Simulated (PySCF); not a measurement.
Isomers of C2H3NO2. Gas-phase values, no solvent. One relaxed conformer stands for each flexible species; it need not be the lowest. Strings in code marks are SMILES.

All values below come from PBE0-D4/def2-TZVP (PySCF). Excitations are Tamm–Dancoff values on a coarser integration grid. The basis has no diffuse functions, so Rydberg states are missing or too high.

| species | LUMO (eV) | S1 excitation (TDA) (eV) | S1 oscillator strength |
|---|---|---|---|
| `NC(O)=C=O` | (withheld) | 3.07 | 0.001 |
| `[H]/N=C/OC=O` (N–C–O–C torsion 180°, C–O–C–O torsion 0°) | -1.10 | 5.43 | 0.000 |
| `C=NC(O)=O` (C–N–C–O torsion 65°, O–C–O–H torsion 0°) | -1.44 | (withheld) | 0.001 |
| `N#COCO` | – | 7.37 | 0.001 |

Problem. What belongs in the gaps?

Solution. 
- `NC(O)=C=O`, LUMO (eV): -1.01
- `C=NC(O)=O` (C–N–C–O torsion 65°, O–C–O–H torsion 0°), S1 excitation (TDA) (eV): 4.69
